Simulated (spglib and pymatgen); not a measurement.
Simulated powder pattern, Co Kα, λ = 1.79026 Å (kinematic, ideal powder, no thermal factors, no anomalous dispersion; the 14 strongest lines at most, above 1 %, up to 2θ = 90°):

```tsv
2θ (°)	I/Imax (%)
17.84	23
32.73	24
33.27	100
36.13	38
36.94	57
38.37	80
41.99	28
42.83	41
43.77	64
46.48	23
58.42	27
63.84	42
68.30	39
72.09	26
```

Which structure gives this pattern?
A. Y2S3, Pnma (No. 62), a = 10.6320 Å, b = 3.8693 Å, c = 10.5063 Å, α = β = γ = 90.00°
B. Y2Co17, R-3m, hexagonal axes (No. 166), a = b = 8.3175 Å, c = 12.1511 Å, α = β = 90.00°, γ = 120.00°
C. Y2Fe17, R-3m, hexagonal axes (No. 166), a = b = 8.5495 Å, c = 12.3277 Å, α = β = 90.00°, γ = 120.00°
D. Y4C5, Pbam (No. 55), a = 6.5913 Å, b = 11.9634 Å, c = 3.6683 Å, α = β = γ = 90.00°

D, Y4C5, Pbam (No. 55), a = 6.5913 Å, b = 11.9634 Å, c = 3.6683 Å, α = β = γ = 90.00°

Other candidates: Y2Co17, DFT-relaxed, Materials Project mp-1106140; Y2S3, DFT-relaxed, Materials Project mp-1188645; Y2Fe17, DFT-relaxed, Materials Project mp-1105569.

Coordinates from mp-9459 of the Materials Project (computed, not measured). Worked out with spglib and pymatgen to 0.01 Å.
